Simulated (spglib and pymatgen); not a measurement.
Simulated powder pattern, Co Kα, λ = 1.79026 Å (kinematic, ideal powder, no thermal factors, no anomalous dispersion; the 14 strongest lines at most, above 1 %, up to 2θ = 90°):

```tsv
2θ (°)	I/Imax (%)
38.54	13
40.90	100
45.06	21
45.85	5.5
50.91	20
51.64	28
66.24	3.2
71.32	20
71.51	4.2
72.50	12
76.04	4.0
79.91	11
82.59	4.6
84.30	17
```

**Question.** To which candidate does the pattern belong?
A) Zr4CoP, P4/mcc (No. 124), a = b = 6.4181 Å, c = 5.4629 Å, α = β = γ = 90.00°
B) Zr3ZnCu2, Fd-3m, origin choice 1 (No. 227), a = b = c = 11.9619 Å, α = β = γ = 90.00°
C) Zr5CuPb3, P6₃/mcm (No. 193), a = b = 8.7441 Å, c = 5.9443 Å, α = β = 90.00°, γ = 120.00°
D) Zr4CuP, P4/mcc (No. 124), a = b = 6.4995 Å, c = 5.4253 Å, α = β = γ = 90.00°

**Answer.** D, Zr4CuP, P4/mcc (No. 124), a = b = 6.4995 Å, c = 5.4253 Å, α = β = γ = 90.00°

Other candidates: Zr3ZnCu2, DFT-relaxed, Materials Project mp-1192282; Zr4CoP, DFT-relaxed, Materials Project mp-1102006; Zr5CuPb3, DFT-relaxed, Materials Project mp-1188531.

Structure: Materials Project mp-581733, relaxed with DFT. Worked out with spglib and pymatgen to 0.01 Å.
